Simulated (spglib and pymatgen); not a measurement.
An unreduced description of a crystal follows.

```xyz
8
Lattice="0.0000 7.7946 0.0000 -4.7357 3.8973 0.0000 0.0000 -7.7946 5.7423" Properties=species:S:1:pos:R:3 pbc="T T T"
Al    -3.2096     1.4744     3.7308
Al    -3.2096     9.2690     0.8597
Al    -3.2096    -3.9688     5.1664
Al    -3.2096     6.9175     2.2952
La    -0.1540    -5.0397     5.1664
La    -1.5294    -1.1424     5.1664
La    -0.1540     0.1938     2.2952
La    -1.5294     4.0911     2.2952
```

### Question
Find the space group, the conventional cell and the occupied Wyckoff positions.

### Answer
Orthorhombic, point group mmm, Pearson symbol oS16; the primitive cell holds 8 atoms. Sites, in one of the equivalent choices of origin:

Space group Cmcm (No. 63); a = 9.4714 Å, b = 7.7946 Å, c = 5.7423 Å, α = 90.00°, β = 90.00°, γ = 90.00°

```
atom  site  symmetry       x       y       z
----  ----  --------  ------  ------  ------
La      8g       ..m  0.3226  0.1643  0.2500
Al      4c       m2m  0.0000  0.3017  0.2500
Al      4a     2/m..  0.0000  0.0000  0.0000
```

Structure: Materials Project mp-12684, relaxed with DFT. (spglib and pymatgen; tolerance 0.01 Å.)
